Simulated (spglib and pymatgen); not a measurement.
```cif
data_Cu6O16Pb4Sr4Y2
_chemical_formula_sum 'Sr4 Y2 Cu6 Pb4 O16'
_space_group_name_H-M_alt 'Pmna'
_space_group_IT_number 53
_space_group_name_Hall '-P 2ac 2'
_cell_length_a 5.41574
_cell_length_b 15.95110
_cell_length_c 5.48837
_cell_angle_alpha 90.000
_cell_angle_beta 90.000
_cell_angle_gamma 90.000
loop_
_atom_site_label
_atom_site_type_symbol
_atom_site_symmetry_multiplicity
_atom_site_Wyckoff_symbol
_atom_site_fract_x
_atom_site_fract_y
_atom_site_fract_z
_atom_site_occupancy
Sr1 Sr 4 h 0.00000 0.22100 0.00330 1
Y1 Y 2 a 0.00000 0.00000 0.00000 1
Cu1 Cu 2 d 0.50000 0.50000 0.50000 1
Cu2 Cu 4 h 0.00000 0.10390 0.50080 1
Pb1 Pb 4 h 0.00000 0.38860 0.49320 1
O1 O 4 h 0.00000 0.25140 0.51170 1
O2 O 4 h 0.00000 0.38500 0.06670 1
O3 O 4 g 0.25000 0.90930 0.25000 1
O4 O 4 g 0.25000 0.09230 0.25000 1
```

Question: Compute the powder pattern for Fe Kα radiation (λ = 1.93735 Å).

Answer: Simulated powder pattern, Fe Kα, λ = 1.93735 Å (kinematic, ideal powder, no thermal factors, no anomalous dispersion; the 30 strongest lines at most, above 1 %, up to 2θ = 90°):

| 2θ (°) | d (Å) | I/Imax (%) | hkl |
|---|---|---|---|
| 6.96 | 15.951 | 25 | (010) |
| 13.95 | 7.976 | 5.6 | (020) |
| 28.12 | 3.988 | 8.0 | (040) |
| 29.11 | 3.855 | 9.8 | (101) |
| 29.96 | 3.747 | 21 | (111) |
| 35.35 | 3.190 | 9.1 | (050) |
| 36.16 | 3.121 | 11 | (131) |
| 40.91 | 2.772 | 100 | (141) |
| 41.34 | 2.744 | 34 | (002) |
| 41.92 | 2.708 | 34 | (200) |
| 41.98 | 2.704 | 4.3 | (012) |
| 42.55 | 2.670 | 4.5 | (210) |
| 42.74 | 2.659 | 4.6 | (060) |
| 52.54 | 2.189 | 15 | (161) |
| 55.50 | 2.080 | 9.4 | (052) |
| 55.97 | 2.064 | 9.6 | (250) |
| 58.13 | 1.994 | 6.6 | (080) |
| 60.34 | 1.927 | 31 | (202) |
| 71.91 | 1.650 | 5.5 | (252) |
| 73.81 | 1.613 | 6.7 | (082) |
| 73.96 | 1.610 | 7.8 | (191) |
| 74.22 | 1.606 | 6.8 | (280) |
| 75.09 | 1.590 | 20 | (143) |
| 75.89 | 1.575 | 18 | (341) |
| 83.70 | 1.452 | 4.2 | (163) |
| 84.47 | 1.441 | 4.0 | (361) |
| 88.69 | 1.386 | 8.5 | (282) |
| 89.24 | 1.379 | 4.0 | (0 10 2) |
| 89.63 | 1.374 | 4.1 | (2 10 0) |
| 89.82 | 1.372 | 5.2 | (004) |

Structure: Materials Project mp-1198573, relaxed with DFT. Analysis: spglib and pymatgen, 0.01 Å.
